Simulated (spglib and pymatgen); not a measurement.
The cell below is in an arbitrary setting: basis, origin, orientation and order of atoms are not standard.

```xyz
13
Lattice="-1.9902 8.6054 -9.2080 2.1277 6.0202 -3.6739 -1.7330 2.0105 -12.4802" Properties=species:S:1:pos:R:3 pbc="T T T"
Cu    -1.7537     9.2421   -11.9947
S     -1.5082    14.2377   -22.0437
S     -0.6824     5.9130    -9.4440
S     -0.5329     9.9823   -17.4603
S      0.3934     8.9480   -11.2331
S     -1.7034    10.2644   -14.0511
S     -2.5471    11.2982   -20.2498
S     -0.6591    13.2191   -15.8542
S     -1.6252     6.9552   -15.6676
Zr    -1.6048    12.2713   -18.0882
Zr    -1.6371     4.9357   -11.5983
Zr    -0.8281     3.9584    -5.3457
Zr    -2.6875     9.2081   -16.2187
```

Determine the space group and list the independent atoms.

Cubic, point group -43m, Pearson symbol cF52; the primitive cell holds 13 atoms. Sites, in one of the equivalent choices of origin:

Space group F-43m (No. 216); a = 10.418 Å, b = 10.418 Å, c = 10.418 Å, α = 90.00°, β = 90.00°, γ = 90.00°

| atom | site | symmetry | x | y | z |
|---|---|---|---|---|---|
| Zr | 16e | .3m | 0.8728 | 0.8728 | 0.8728 |
| Cu | 4c | -43m | 0.2500 | 0.2500 | 0.2500 |
| S | 16e | .3m | 0.1227 | 0.1227 | 0.1227 |
| S | 16e | .3m | 0.6279 | 0.6279 | 0.6279 |

The structure is the DFT-relaxed one (GGA, GGA+U or r2SCAN) of Materials Project entry mp-1215370. (spglib and pymatgen; tolerance 0.01 Å.)
